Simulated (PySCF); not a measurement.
# One reaction down a group: Al, Ga, In

The same gas-phase reaction for Al, Ga, In:
- BrCl + AlCl₂ → AlBr + 3 Cl
- BrCl + GaCl₂ → GaBr + 3 Cl
- BrCl + InCl₂ → InBr + 3 Cl

Method: PySCF energies plus ideal-gas RRHO corrections (1 bar). † marks an energy on the PBE0/def2-TZVP geometry and frequencies; other levels use their own. CCSD(T) freezes the core. Open shells (unrestricted): AlCl₂ (multiplicity 2), Cl (multiplicity 2, electronic degeneracy 6), GaCl₂ (multiplicity 2), InCl₂ (multiplicity 2); the rest are closed-shell singlets. Spin-orbit splitting is ignored; it lowers the true energy and changes the entropy of Cl. In: scalar-relativistic def2 core potential, no spin-orbit coupling. Br, Ga: all electrons, no relativistic terms. GaCl₂, InCl₂: computed as isolated molecules; such fragments, hydroxides, amides, oligomers or adducts are transient or little studied in the gas. CCSD(T) isn't extrapolated to the basis-set limit. The harmonic model lacks anharmonicity and excited electronic states, which grow with temperature; levels with a mode under 35 cm⁻¹ are left out. Soft modes under 120 cm⁻¹ make the harmonic entropy rough for GaCl₂, InCl₂.

ΔH°(298 K) in kJ, by level:

```csv
level,Al,Ga,In
ωB97M-V/def2-TZVP†,577.6,494.2,464.7
HF/def2-TZVP†,371.3,276.7,238.9
M06-2X/def2-TZVP†,590.1,509.4,471.9
CCSD(T)/def2-TZVPP†,544.1,458.9,415.5
BLYP/def2-TZVP†,555.3,454.0,424.4
PBE0/def2-TZVP,592.7,497.0,459.1
```

At ωB97M-V/def2-TZVP†, ΔH° falls from Al to In, over a range of 112.9 kJ; the steps are -83.4, -29.5 kJ. 6 of the 6 levels shown give the same order. The levels scatter most for In (233.0 kJ between the highest and the lowest) and least for Al (221.4 kJ). ΔS°(298 K) runs from 210.8 to 214.9 J/K, so TΔS° at 298 K spreads over 1.2 kJ among the members, against 112.9 kJ for ΔH°.

Free energies at ωB97M-V/def2-TZVP†:

```csv
member,"ΔS°(298 K), J/K","ΔG°(298 K), kJ","ΔG°(1400 K), kJ",ΔG° changes sign
Al,214.9,514,269,none from 298 to 2500 K
Ga,214.3,430,187,2000 to 2500 K
In,210.8,402,163,2000 to 2500 K
```

The NASA 1993 table holds none of these reactions whole; the comparison is among the levels.
